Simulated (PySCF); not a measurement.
Gas-phase reaction: 2 GeH2 + 2 GeCl3 → 3 GeHCl + GeHCl3

Computed with PySCF and rigid-rotor harmonic-oscillator thermochemistry at 1 bar. † marks an energy on the PBE0/def2-TZVP geometry and frequencies. CCSD(T) freezes the core. Open shells (unrestricted): GeCl3 (multiplicity 2); the rest are closed-shell singlets. B3LYP is the form with VWN-RPA correlation. Ge: all electrons, no relativistic terms. GeH2, GeCl3, GeHCl: computed as isolated molecules; such fragments, hydroxides, amides, oligomers or adducts are transient or little studied in the gas. CCSD(T) isn't extrapolated to the basis-set limit.

| level | ΔH°(298 K), kJ |
|---|---|
| B3LYP/def2-TZVP† | … |
| BLYP/def2-TZVP† | -218 |
| CCSD(T)/def2-SVP† | -215 |
| HF/def2-TZVP† | … |
| PBE0/def2-QZVP† | -212 |
| ωB97M-V/def2-TZVP† | … |
| ωB97X-V/def2-TZVP† | -226 |

**Question.** Some entries are withheld; supply them.

**Answer.** 
- B3LYP/def2-TZVP†, ΔH°(298 K), kJ: -221
- HF/def2-TZVP†, ΔH°(298 K), kJ: -175
- ωB97M-V/def2-TZVP†, ΔH°(298 K), kJ: -225
